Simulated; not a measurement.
# 19F NMR of paramagnetic CaCrF6

Wanted: contact shifts and dipolar anisotropies of 19F and 43Ca in paramagnetic CaCrF6 at 330 K.

Program: an electronic-structure code. Level of theory: DFT, r2SCAN, plane-wave PAW, default files (PAW set soft_2), collinear spin, scalar-relativistic. Results are calculated unless marked as measured.

### Step 1. Set-up

The cell holds 16 atoms: 2 Cr, 2 Ca and 12 F. Its edges and angles: a = 10.465 Å, b = 5.243 Å, c = 5.627 Å, α = 62.4°, β = 62.4°, γ = 60.1°.

The cell is a computed entry of the Materials Project; it need not be the form that is stable at ambient conditions. The run's cell holds 16 atoms, a multiple of the primitive cell, so that one ion can be reversed against another. The atoms were relaxed beforehand at this level of theory at fixed cell, with all moments parallel.

### Step 2. All moments parallel

With all Cr moments parallel, the spin density at each nucleus is that of the fully magnetised paramagnet.

File input.yaml:

```yaml
crystal:
  lattice:
    - [10.46481132, 0.0, 0.0]
    - [2.61348883, 4.54491066, 0.0]
    - [2.6095974, 1.50641718, 4.75265128]
  atoms:
    - { symbol: Cr, position: [0.0, 0.0, 0.0], spin: 2.0 }
    - { symbol: Cr, position: [0.5, 0.0, 0.0], spin: 2.0 }
    - { symbol: Ca, position: [0.25, 0.5, 0.5] }
    - { symbol: Ca, position: [0.75, 0.5, 0.5] }
    - { symbol: F, position: [0.3250963391, 0.9104459527, 0.2229555004] }
    - { symbol: F, position: [0.8250963391, 0.9104459527, 0.2229555004] }
    - { symbol: F, position: [0.0444964381, 0.7847446081, 0.7761782831] }
    - { symbol: F, position: [0.5444964381, 0.7847446081, 0.7761782831] }
    - { symbol: F, position: [0.3919253883, 0.3496598333, 0.7771612269] }
    - { symbol: F, position: [0.8919253883, 0.3496598333, 0.7771612269] }
    - { symbol: F, position: [0.1749036609, 0.0895540473, 0.7770444996] }
    - { symbol: F, position: [0.6749036609, 0.0895540473, 0.7770444996] }
    - { symbol: F, position: [0.1080746117, 0.6503401667, 0.2228387731] }
    - { symbol: F, position: [0.6080746117, 0.6503401667, 0.2228387731] }
    - { symbol: F, position: [0.4555035619, 0.2152553919, 0.2238217169] }
    - { symbol: F, position: [0.9555035619, 0.2152553919, 0.2238217169] }
magnetization:
  spin_polarized: true
kpoints:
  mp_grid: { grid: [3, 6, 5] }
scf:
  lower_state_search: "off"
  occupations: { method: fermi_dirac, width: 0.02 }
hamiltonian:
  xc: r2scan
output:
  efg:
    contact_densities: true
    quadrupole_moments_barn: { Cr: -0.15, Ca: -0.0408 }
  forces: false
  write_density: true
  write_potential: true
  elf: true
  volumetric_format: npy
```

Launch:

```
$ dft run input.yaml --threads 4 --pin off --max-ram 8192MiB --backend cpu --events-out ev --progress --plain --runs-dir out
```

Numbers of over 12 decimals in the logs are rounded to 6 here.

The log of the run:

```text
[a pick of lines, long numbers rounded; other set-up, energy and force rows are left out]
Functional definition: r2SCAN
Crystal: 16 atoms, lattice volume = 226.044 Å³
Basis set: ecut = 500 eV, 5733 PW (Γ), exchange–correlation on 320×160×180 points (64 copies of the dense FFT grid, shifted against one another)
Symmetry: 4 space group operations
Magnetic group: BNS 2.4 (UNI 4), of the structure as read, at distance tolerance 6.1e-5 Å
k-points: 46 of 90
Functional: x = r2scan, c = r2scan; τ floored in thin density (d = 2e-4 eV/Å³)
SCF iter   1: F=-20130.491814 eV  HF=-20147.642787 eV  |F-HF|=1.72e1  |Δ(HF+E_count)|=         —  Δρ=5.29e-2 (↑5.29e-2 ↓4.55e-2)  dr2=2.14e1  dr2_τ=1.32e-1  dr2_m=2.82e-1  M=4.000 μB ∫|m|=4.562 μB  β_m=1.00  ethr=3.10e-3  ⟨swp⟩=6.8  Hψ=32601  notcnv=0  defer=367
preconditioner: auto → Kerker (q_TF=auto, 2.494 Å⁻¹)  [metal: Δε(μ)=0.001 eV  Ē_g=13.381 eV  σ=0.020 eV  W_gap=0.01  n_scr=56 (ndim 8)  ℏωp=26.1 eV  f_vac=0.092  D(μ)=21.26/eV (n_scr^D=262)]
SCF iter   2: F=-20140.957699 eV  HF=-20145.475865 eV  |F-HF|=4.52e0  |Δ(HF+E_count)|=    2.17e0  Δρ=2.68e-2 (↑2.68e-2 ↓2.24e-2)  dr2=7.56e0  dr2_τ=7.76e-2  dr2_m=1.08e-1  M=4.000 μB ∫|m|=4.475 μB  β_m=1.00  ethr=3.10e-3  ⟨swp⟩=2.5  Hψ=16482  notcnv=0  defer=1104  κ⁻¹=1.0e0(r=1)
SCF iter   3: F=-20142.497790 eV  HF=-20145.135123 eV  |F-HF|=2.64e0  |Δ(HF+E_count)|=   3.41e-1  Δρ=2.04e-2 (↑2.04e-2 ↓1.67e-2)  dr2=4.73e0  dr2_τ=2.43e-2  dr2_m=3.54e-2  M=4.000 μB ∫|m|=4.460 μB  β_m=1.00  ethr=3.10e-3  ⟨swp⟩=2.5  Hψ=8758  notcnv=0  defer=1104  κ⁻¹=3.3e-2(r=2)
SCF iter   4: F=-20144.070340 eV  HF=-20143.995764 eV  |F-HF|=7.46e-2  |Δ(HF+E_count)|=    1.14e0  Δρ=8.78e-3 (↑8.78e-3 ↓7.30e-3)  dr2=6.97e-1  dr2_τ=2.17e-2  dr2_m=7.38e-3  M=4.000 μB ∫|m|=4.454 μB  β_m=1.00  ethr=3.10e-3  ⟨swp⟩=4.4  Hψ=13778  notcnv=0  defer=1104  κ⁻¹=3.3e-3(r=3)
SCF iter   5: F=-20144.162908 eV  HF=-20144.050990 eV  |F-HF|=1.12e-1  |Δ(HF+E_count)|=   5.52e-2  Δρ=7.19e-3 (↑7.19e-3 ↓6.84e-3)  dr2=4.17e-1  dr2_τ=8.77e-3  dr2_m=8.10e-4  M=4.000 μB ∫|m|=4.415 μB  β_m=0.30  ethr=5.28e-4  ⟨swp⟩=2.5  Hψ=8833  notcnv=0  defer=1104  κ⁻¹=2.2e-3(r=4)
SCF iter   6: F=-20144.224386 eV  HF=-20144.124127 eV  |F-HF|=1.00e-1  |Δ(HF+E_count)|=   7.31e-2  Δρ=3.28e-3 (↑2.91e-3 ↓3.28e-3)  dr2=6.25e-2  dr2_τ=2.06e-3  dr2_m=1.84e-3  M=4.000 μB ∫|m|=4.387 μB  β_m=0.30  ethr=3.16e-4  ⟨swp⟩=3.5  Hψ=13931  notcnv=0  defer=1104  κ⁻¹=5.9e-5(r=5)
SCF iter   7: F=-20144.235533 eV  HF=-20144.188101 eV  |F-HF|=4.74e-2  |Δ(HF+E_count)|=   6.40e-2  Δρ=1.79e-3 (↑1.55e-3 ↓1.79e-3)  dr2=2.12e-2  dr2_τ=4.91e-4  dr2_m=9.94e-4  M=4.000 μB ∫|m|=4.375 μB  β_m=0.30  ethr=4.74e-5  ⟨swp⟩=2.4  Hψ=14908  notcnv=0  defer=1104  κ⁻¹=1.2e-5(r=6)
SCF iter   8: F=-20144.242412 eV  HF=-20144.215964 eV  |F-HF|=2.64e-2  |Δ(HF+E_count)|=   2.79e-2  Δρ=1.70e-3 (↑1.70e-3 ↓1.33e-3)  dr2=8.12e-3  dr2_τ=3.70e-4  dr2_m=1.27e-3  M=4.000 μB ∫|m|=4.356 μB  β_m=0.30  ethr=1.61e-5  ⟨swp⟩=2.5  Hψ=13616  notcnv=0  defer=1104  κ⁻¹=8.8e-6(r=7)
SCF iter   9: F=-20144.245981 eV  HF=-20144.233212 eV  |F-HF|=1.28e-2  |Δ(HF+E_count)|=   1.72e-2  Δρ=1.03e-3 (↑1.03e-3 ↓5.18e-4)  dr2=1.73e-3  dr2_τ=8.53e-5  dr2_m=7.53e-4  M=4.000 μB ∫|m|=4.346 μB  β_m=0.30  ethr=6.15e-6  ⟨swp⟩=2.0  Hψ=14447  notcnv=0  defer=1104  κ⁻¹=1.1e-6(r=8)
SCF iter  10: F=-20144.246708 eV  HF=-20144.240077 eV  |F-HF|=6.63e-3  |Δ(HF+E_count)|=   6.86e-3  Δρ=6.62e-4 (↑4.10e-4 ↓6.62e-4)  dr2=3.25e-4  dr2_τ=3.79e-5  dr2_m=5.10e-4  M=4.000 μB ∫|m|=4.339 μB  β_m=0.30  ethr=1.31e-6  ⟨swp⟩=2.0  Hψ=13662  notcnv=0  defer=1104  κ⁻¹=2.0e-6(r=8)
[...]
SCF iter  16: F=-20144.248185 eV  HF=-20144.247910 eV  |F-HF|=2.75e-4  |Δ(HF+E_count)|=   7.47e-5  Δρ=7.98e-5 (↑7.98e-5 ↓4.33e-5)  dr2=1.13e-5  dr2_τ=2.94e-7  dr2_m=2.08e-6  M=4.000 μB ∫|m|=4.311 μB  β_m=1.20  ethr=5.43e-9  ⟨swp⟩=2.0  Hψ=8379  notcnv=0  defer=1104  κ⁻¹=7.8e-5(r=3)
SCF iter  17: F=-20144.248167 eV  HF=-20144.247792 eV  |F-HF|=3.75e-4  |Δ(HF+E_count)|=   1.18e-4  Δρ=8.27e-5 (↑8.27e-5 ↓4.45e-5)  dr2=1.15e-5  dr2_τ=3.21e-7  dr2_m=2.51e-6  M=4.000 μB ∫|m|=4.312 μB  β_m=1.20  ethr=5.43e-9  ⟨swp⟩=2.0  Hψ=11782  notcnv=0  defer=1104  κ⁻¹=3.9e-5(r=4)
SCF iter  18: F=-20144.248234 eV  HF=-20144.248140 eV  |F-HF|=9.34e-5  |Δ(HF+E_count)|=   3.48e-4  Δρ=5.37e-5 (↑5.37e-5 ↓2.66e-5)  dr2=5.98e-6  dr2_τ=1.21e-7  dr2_m=7.72e-7  M=4.000 μB ∫|m|=4.308 μB  β_m=1.20  ethr=5.43e-9  ⟨swp⟩=2.5  Hψ=12962  notcnv=0  defer=1104  κ⁻¹=2.6e-5(r=5)
SCF iter  19: F=-20144.248235 eV  HF=-20144.248097 eV  |F-HF|=1.38e-4  |Δ(HF+E_count)|=   4.37e-5  Δρ=4.36e-5 (↑4.36e-5 ↓2.43e-5)  dr2=4.25e-6  dr2_τ=9.12e-8  dr2_m=8.36e-7  M=4.000 μB ∫|m|=4.309 μB  β_m=1.20  ethr=4.53e-9  ⟨swp⟩=2.0  Hψ=12197  notcnv=0  defer=1104  κ⁻¹=2.5e-5(r=6)
SCF iter  20: F=-20144.248243 eV  HF=-20144.248126 eV  |F-HF|=1.17e-4  |Δ(HF+E_count)|=   2.91e-5  Δρ=3.71e-5 (↑3.71e-5 ↓2.26e-5)  dr2=3.52e-6  dr2_τ=6.84e-8  dr2_m=6.02e-7  M=4.000 μB ∫|m|=4.308 μB  β_m=1.20  ethr=3.22e-9  ⟨swp⟩=2.0  Hψ=12369  notcnv=0  defer=1104  κ⁻¹=2.4e-5(r=7)
[...]
SCF 1 converged in 25 iterations: F = -20144.248270 eV  dr2 = 1.54e-8
SCF converged after 25 iterations
Magnetization: 4.0000 μB (68.0000 up, 64.0000 down)
Absolute magnetization: 4.3221 μB (∫|ρ↑−ρ↓|, with the PAW one-centre terms)
Per-site moments (μB) at R_I (Å): [(1.617631, 0.752270), (1.617631, 0.752270), (0.00186746, 0.931752), (0.00186746, 0.931752), (0.00928695, 0.752273), (0.00928695, 0.752273), (0.00931403, 0.752270), (0.00931403, 0.752270), (0.010101, 0.752825), (0.010101, 0.752825), (0.00928695, 0.752273), (0.00928695, 0.752273), (0.010101, 0.752825), (0.010101, 0.752825), (0.00931403, 0.752270), (0.00931403, 0.752270)]
Free energy (F): -20144.248270 eV
Fermi energy:    2.479079 eV
--- PAW observables at the nuclei: V_zz in 10²¹ V/m², potentials from the cell's mean, atoms counted from 1 ---
  atom   1  Cr V_zz =   +10.644442   η = 0.0347   by run symmetry: allowed   C_q = -38.6072 MHz
            electrostatic potential = -2849.080418 V   contact ρ = 76252.124778 e/Å³   contact ρ_s (e/Å³): all electrons -1.624923, valence +2.799674
  atom   2  Cr V_zz =   +10.644442   η = 0.0347   by run symmetry: allowed   C_q = -38.6072 MHz
            electrostatic potential = -2849.080418 V   contact ρ = 76252.124778 e/Å³   contact ρ_s (e/Å³): all electrons -1.624923, valence +2.799674
  atom   3  Ca V_zz =    -0.436110   η = 0.1915   by run symmetry: allowed   C_q = +0.4302 MHz
            electrostatic potential = -2210.779732 V   contact ρ = 41202.789203 e/Å³   contact ρ_s (e/Å³): all electrons +0.038723, valence +0.041241
  atom   4  Ca V_zz =    -0.436110   η = 0.1915   by run symmetry: allowed   C_q = +0.4302 MHz
            electrostatic potential = -2210.779732 V   contact ρ = 41202.789203 e/Å³   contact ρ_s (e/Å³): all electrons +0.038723, valence +0.041241
  atom   5  F  V_zz =    +9.998035   η = 0.2934   by run symmetry: allowed
            electrostatic potential = -734.931689 V   contact ρ = 3120.547803 e/Å³   contact ρ_s (e/Å³): all electrons +0.045263, valence +0.076764
  atom   6  F  V_zz =    +9.998035   η = 0.2934   by run symmetry: allowed
            electrostatic potential = -734.931689 V   contact ρ = 3120.547803 e/Å³   contact ρ_s (e/Å³): all electrons +0.045263, valence +0.076764
  atom   7  F  V_zz =    +9.998330   η = 0.2943   by run symmetry: allowed
            electrostatic potential = -734.931396 V   contact ρ = 3120.547445 e/Å³   contact ρ_s (e/Å³): all electrons +0.045608, valence +0.077172
  atom   8  F  V_zz =    +9.998330   η = 0.2943   by run symmetry: allowed
            electrostatic potential = -734.931396 V   contact ρ = 3120.547445 e/Å³   contact ρ_s (e/Å³): all electrons +0.045608, valence +0.077172
  atom   9  F  V_zz =   +10.031749   η = 0.2813   by run symmetry: allowed
            electrostatic potential = -734.941760 V   contact ρ = 3120.533003 e/Å³   contact ρ_s (e/Å³): all electrons +0.045882, valence +0.079238
  atom  10  F  V_zz =   +10.031749   η = 0.2813   by run symmetry: allowed
            electrostatic potential = -734.941760 V   contact ρ = 3120.533003 e/Å³   contact ρ_s (e/Å³): all electrons +0.045882, valence +0.079238
  atom  11  F  V_zz =    +9.998035   η = 0.2934   by run symmetry: allowed
            electrostatic potential = -734.931689 V   contact ρ = 3120.547803 e/Å³   contact ρ_s (e/Å³): all electrons +0.045263, valence +0.076764
  atom  12  F  V_zz =    +9.998035   η = 0.2934   by run symmetry: allowed
            electrostatic potential = -734.931689 V   contact ρ = 3120.547803 e/Å³   contact ρ_s (e/Å³): all electrons +0.045263, valence +0.076764
  atom  13  F  V_zz =   +10.031749   η = 0.2813   by run symmetry: allowed
            electrostatic potential = -734.941760 V   contact ρ = 3120.533003 e/Å³   contact ρ_s (e/Å³): all electrons +0.045882, valence +0.079238
  atom  14  F  V_zz =   +10.031749   η = 0.2813   by run symmetry: allowed
            electrostatic potential = -734.941760 V   contact ρ = 3120.533003 e/Å³   contact ρ_s (e/Å³): all electrons +0.045882, valence +0.079238
  atom  15  F  V_zz =    +9.998330   η = 0.2943   by run symmetry: allowed
            electrostatic potential = -734.931396 V   contact ρ = 3120.547445 e/Å³   contact ρ_s (e/Å³): all electrons +0.045608, valence +0.077172
  atom  16  F  V_zz =    +9.998330   η = 0.2943   by run symmetry: allowed
            electrostatic potential = -734.931396 V   contact ρ = 3120.547445 e/Å³   contact ρ_s (e/Å³): all electrons +0.045608, valence +0.077172
--- Band table (eV; the first three rows and the last of 92) ---
  k-point 0 ↑: bands = ["-73.9533", "-73.9533", "-44.1796", "-44.1796", "-44.0554", "-44.0554", "-44.0489", "-44.0488", "-36.9419", "-36.9415", "-21.5008", "-21.4576", "-21.0710", "-21.0485", "-20.9471", "-20.9372", "-20.9313", "-20.8920", "-20.8872", "-20.8438", "-20.7945", "-20.7639", "-16.9459", "-16.9236", "-16.9182", "-16.9153", "-16.9057", "-16.8884", "-3.3785", "-3.3669", "-3.1553", "-3.1265", "-3.1158", "-2.9 [...]
  k-point 1 ↑: bands = ["-73.9533", "-73.9533", "-44.1796", "-44.1796", "-44.0554", "-44.0554", "-44.0489", "-44.0488", "-36.9418", "-36.9415", "-21.4836", "-21.4614", "-21.0447", "-21.0321", "-20.9955", "-20.9908", "-20.9140", "-20.8690", "-20.8364", "-20.8305", "-20.8254", "-20.7975", "-16.9321", "-16.9226", "-16.9198", "-16.9174", "-16.9004", "-16.8994", "-3.3271", "-3.3147", "-3.2675", "-3.2128", "-3.0066", "-2.9 [...]
  k-point 2 ↑: bands = ["-73.9534", "-73.9533", "-44.1796", "-44.1796", "-44.0554", "-44.0554", "-44.0489", "-44.0488", "-36.9417", "-36.9415", "-21.5203", "-21.3797", "-21.0412", "-21.0368", "-20.9964", "-20.9747", "-20.9422", "-20.9028", "-20.8748", "-20.8658", "-20.7802", "-20.7748", "-16.9297", "-16.9274", "-16.9196", "-16.9140", "-16.9037", "-16.8890", "-3.4311", "-3.3344", "-3.2321", "-3.2179", "-3.0769", "-2.8 [...]
  k-point 45 ↓: bands = ["-71.4170", "-71.4170", "-42.2560", "-42.2560", "-41.1780", "-41.1779", "-41.1477", "-41.1477", "-36.9386", "-36.9386", "-21.4468", "-21.4397", "-21.0204", "-21.0112", "-20.9641", "-20.9468", "-20.8922", "-20.8516", "-20.8424", "-20.7955", "-20.7424", "-20.7378", "-16.9297", "-16.9243", "-16.9152", "-16.9102", "-16.8923", "-16.8903", "-3.1082", "-3.0883", "-3.0424", "-2.9679", "-2.8890", "-2. [...]
```

The job ended after 2.4 min (4 threads of Arm Neoverse V2, shared host; peak memory 2.3 GiB).

The cell holds 4.00 μB on 2 Cr, so S = 1.00. The contact field is B = (2μ₀/3) μB ρ_s, 7.769 T for 1 e/Å³, and A_iso = γB/(2πS) sums over all ions. The valence part leaves out the polarisation of the shells that the files keep in the core (H has none; for Li and Na most or all inner electrons count as valence):

```
site  atom  atoms in cell                     links to Cr  field (T)  valence part (T)  A_iso (MHz)
F(1)     5              4        bonded to 1 Cr at 1.82 Å      0.352             0.596         14.1
F(2)     7              4        bonded to 1 Cr at 1.82 Å      0.354             0.600         14.2
F(3)     9              4        bonded to 1 Cr at 1.83 Å      0.356             0.616         14.3
  Ca     3              2  6 Cr through links of 140° (6)      0.301             0.320       -0.863
```

Spin density in the ab plane at fractional z = 0.223, with atoms of F within 0.2 Å of it.

Ten even steps from '0' (-1.95 × 1e-2 e/Å³) to '9' (6.49 × 1e-2 e/Å³), each cell a mean:
```
43222222580133432222222930233
33222222165124332222221282134
31122222247223321122222374223
21054222223222210253222233222
22587322222222223695222222222
22682222222222223942222222222
22342222222222222332222222222
22222222222222222222222222222
22222222222322222222222222222
22222222222461222222222223632
52222222222394732222222222676
73222222222220842222222222204
22222222222321122222223222321
22222223651343222222224722333
```
Columns run along a (10.5 Å), rows up along b (5.2 Å). Atoms in or near the plane, at fractional coordinates: F at (0.33, 0.91), F at (0.83, 0.91), F at (0.11, 0.65), F at (0.61, 0.65), F at (0.46, 0.22), F at (0.96, 0.22).

(Part 1 of 2 ends here.)

[Logs are printed without paths, hosts, clocks, repeated set-up lines and the standing remarks that a program may print on its own settings, such as how far it seeks lower states.]

[Hosts, paths, dates, database ids (printed as entryN), source tags and the programs' standing remarks are cut or masked in the printed files.]
